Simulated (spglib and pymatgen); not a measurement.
An unreduced description of a crystal follows.

```cif
data_Ni2O8Te2
_chemical_formula_sum 'Ni2 O8 Te2'
_space_group_name_H-M_alt 'P 1'
_space_group_IT_number 1
_cell_length_a 7.21098
_cell_length_b 7.24645
_cell_length_c 10.34980
_cell_angle_alpha 30.491
_cell_angle_beta 30.787
_cell_angle_gamma 49.782
loop_
_space_group_symop_operation_xyz
  'x, y, z'
loop_
_atom_site_label
_atom_site_type_symbol
_atom_site_fract_x
_atom_site_fract_y
_atom_site_fract_z
_atom_site_occupancy
Ni1 Ni 0.60843 0.91675 0.11367 1
Ni2 Ni 0.60843 0.41675 0.11367 1
O1 O 0.56179 0.85121 0.51155 1
O2 O 0.15160 0.42843 0.74167 1
O3 O 0.22647 0.05371 0.14437 1
O4 O 0.99038 0.77980 0.08296 1
O5 O 0.65506 0.98230 0.71578 1
O6 O 0.06526 0.40508 0.48567 1
O7 O 0.78591 0.56274 0.10736 1
O8 O 0.43095 0.27077 0.11998 1
Te1 Te 0.10843 0.41675 0.11367 1
Te2 Te 0.10843 0.91675 0.11367 1
```

**Question.** Determine the space group and list the independent atoms.

**Answer.** Monoclinic, point group 2/m, Pearson symbol mP12; the primitive cell holds 12 atoms. Sites, in one of the equivalent choices of origin:

Space group P2₁/c (No. 14); a = 5.511 Å, b = 4.650 Å, c = 5.558 Å, α = γ = 90.00°, β = 113.30°

| atom | site | symmetry | x | y | z |
|---|---|---|---|---|---|
| Ni | 2c | -1 | 0.0000 | 0.0000 | 0.5000 |
| Te | 2b | -1 | 0.5000 | 0.5000 | 0.5000 |
| O | 4e | 1 | 0.1712 | 0.3172 | 0.3603 |
| O | 4e | 1 | 0.6488 | 0.2143 | 0.3323 |

Coordinates from mp-1220014 of the Materials Project (computed, not measured). Analysis: spglib and pymatgen, 0.01 Å.
